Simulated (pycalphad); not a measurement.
# Effect of Y content in Cu-Y

CALPHAD calculation (pycalphad, COST 507 light-alloy database (1999)), 1 atm. The database dates from 1999; later assessments differ in places, in temperatures and in the compounds included. Amounts are mole fractions of atoms. Diffusion is slow at the low end, where real alloys seldom reach equilibrium.

### Question
One of these alloys has its liquidus at 947 °C, its solidus at 797 °C, and holds CUY 1.00, hcp under 0.01 at 327 °C. Which?
(A) Cu-81.01Y (wt.%)
(B) Cu-58.51Y (wt.%)
(C) Cu-16.72Y (wt.%)

### Answer
B, Cu-58.51Y (wt.%). The others: Cu-16.72Y (wt.%), liquidus 907, solidus 880; Cu-81.01Y (wt.%), liquidus 1200, solidus 797

Database names, with the compositions (at.%) that they take in these runs: CUY: Cu 50 Y 50.
